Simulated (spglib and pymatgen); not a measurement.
A powder of TiZn₂ is hexagonal.

Simulated powder pattern, Cu Kα, λ = 1.54184 Å (kinematic, ideal powder, no thermal factors, no anomalous dispersion; the 18 strongest lines at most, above 1 %, up to 2θ = 90°):

```tsv
2θ (°)	I/Imax (%)
20.40	19
21.90	12
23.19	12
35.73	16
39.20	57
42.30	94
43.03	100
44.65	25
47.39	34
49.55	15
54.07	13
66.51	17
68.70	20
72.65	26
74.20	12
75.68	25
84.27	12
88.73	8.8
```

Problem. Assign Miller indices and find the cell.

Solution. Centring P, a = b = 5.0265 Å, c = 8.1184 Å, α = β = 90.00°, γ = 120.00°. Lines: 20.40° (1 0 -1 0), 21.90° (0002), 23.19° (1 0 -1 1), 35.73° (1 1 -2 0), 39.20° (1 0 -1 3), 42.30° (1 1 -2 2), 43.03° (2 0 -2 1), 44.65° (0004), 47.39° (2 0 -2 2), 49.55° (1 0 -1 4), 54.07° (2 0 -2 3), 66.51° (2 1 -3 3), 68.70° (3 0 -3 2), 72.65° (2 0 -2 5), 74.20° (2 1 -3 4), 75.68° (2 2 -4 0), 84.27° (2 0 -2 6), 88.73° (3 1 -4 3). The structure behind the pattern has space group P6₃/mmc (No. 194); the lines alone need not fix it.

Structure: Materials Project mp-30882, relaxed with DFT. (spglib and pymatgen; tolerance 0.01 Å.)
